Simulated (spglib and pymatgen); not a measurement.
Simulated powder pattern, Cu Kα, λ = 1.54184 Å (kinematic, ideal powder, no thermal factors, no anomalous dispersion; the 14 strongest lines at most, above 1 %, up to 2θ = 90°):

```csv
2θ (°),I/Imax (%)
44.40,100
50.99,33
53.22,14
75.00,9.4
76.81,17
```

Q: Pick the candidate that matches the pattern.
A) ZnS, P6₃mc (No. 186), a = b = 3.8073 Å, c = 31.1424 Å, α = β = 90.00°, γ = 120.00°
B) Zn22Ni3, C2/m (No. 12), a = 13.2005 Å, b = 7.3253 Å, c = 7.5710 Å, α = γ = 90.00°, β = 111.27°
C) ZnNi3, I4/mmm (No. 139), a = b = 3.5819 Å, c = 6.8851 Å, α = β = γ = 90.00°
D) SiNi, P2₁3 (No. 198), a = b = c = 4.5037 Å, α = β = γ = 90.00°

A: C, ZnNi3, I4/mmm (No. 139), a = b = 3.5819 Å, c = 6.8851 Å, α = β = γ = 90.00°

Other candidates: ZnS, DFT-relaxed, Materials Project mp-561258; SiNi, DFT-relaxed, Materials Project mp-1095177; Zn22Ni3, DFT-relaxed, Materials Project mp-1207504.

Structure: Materials Project mp-971804, relaxed with DFT. By spglib and pymatgen, symprec 0.01 Å.
